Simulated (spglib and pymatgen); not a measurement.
# TiZn3 in P6₃/mmc

Space group P6₃/mmc (No. 194); a = b = 5.5715 Å, c = 4.3020 Å, α = β = 90.00°, γ = 120.00°

| atom | site | symmetry | x | y | z |
|---|---|---|---|---|---|
| Ti | 2d | -6m2 | 0.6667 | 0.3333 | 0.2500 |
| Zn | 6h | mm2 | 0.1648 | 0.3295 | 0.2500 |

### Question
How many optical modes are there at Γ, of which symmetry, and which show in IR and Raman spectra?

### Answer
Point group 6/mmm, 8 atoms in the primitive cell, 24 modes. Γ = A1g + A2g + 2B1g + E1g + 3E2g + 2A2u + B1u + B2u + 3E1u + E2u. Acoustic: A2u + E1u. IR active: A2u + 2E1u. Raman active: A1g + E1g + 3E2g. Silent: A2g + 2B1g + B1u + B2u + E2u. (Labels as in phonopy's character tables, standard setting.)

Structure: Materials Project mp-1187531, relaxed with DFT. By spglib and pymatgen, symprec 0.01 Å.
